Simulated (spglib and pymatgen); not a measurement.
```cif
data_Cs16Fe4O16
_chemical_formula_sum 'Cs16 Fe4 O16'
_space_group_name_H-M_alt 'P21/c'
_space_group_IT_number 14
_space_group_name_Hall '-P 2ybc'
_cell_length_a 10.87469
_cell_length_b 6.91990
_cell_length_c 11.56889
_cell_angle_alpha 90.000
_cell_angle_beta 98.870
_cell_angle_gamma 90.000
loop_
_space_group_symop_operation_xyz
  'x, y, z'
  '-x, -y, -z'
  '-x, y+1/2, -z+1/2'
  'x, -y+1/2, z+1/2'
loop_
_atom_site_label
_atom_site_type_symbol
_atom_site_symmetry_multiplicity
_atom_site_Wyckoff_symbol
_atom_site_fract_x
_atom_site_fract_y
_atom_site_fract_z
_atom_site_occupancy
Cs1 Cs 4 e 0.16040 0.37950 0.00850 1
Cs2 Cs 4 e 0.06550 0.58050 0.32540 1
Cs3 Cs 4 e 0.39070 0.29300 0.28760 1
Cs4 Cs 4 e 0.59400 0.26780 0.06890 1
Fe1 Fe 4 e 0.24020 0.87100 0.14590 1
O1 O 4 e 0.33490 0.65470 0.16490 1
O2 O 4 e 0.09410 0.77620 0.07910 1
O3 O 4 e 0.19760 0.00480 0.26800 1
O4 O 4 e 0.33900 0.03710 0.08030 1
```

Q: Decompose the zone-centre vibrations into irreducible representations and say which are IR or Raman active.

A: Point group 2/m, 36 atoms in the primitive cell, 108 modes. Γ = 27Ag + 27Bg + 27Au + 27Bu. Acoustic: Au + 2Bu. IR active: 26Au + 25Bu. Raman active: 27Ag + 27Bg. Silent: none. (Labels as in phonopy's character tables, standard setting.)

Q: Which tensor components does the point group allow?

A: 
| Item | Value |
|---|---|
| Point group | 2/m |
| Centre of inversion | yes |
| Chiral (Sohncke) group | no |
| Spontaneous polarisation | forbidden |
| Dielectric tensor | 4 independent; non-zero ε11, ε22, ε33, ε13 |
| Piezoelectric tensor | all zero |
| Elastic tensor | 13 independent; non-zero C11, C12, C13, C15, C22, C23, C25, C33, C35, C44, C46, C55, C66 |

(Cartesian frame: b along y, a along x; Voigt indices.)

The structure is the DFT-relaxed one (GGA, GGA+U or r2SCAN) of Materials Project entry mp-1201003. Analysis: spglib and pymatgen, 0.01 Å.
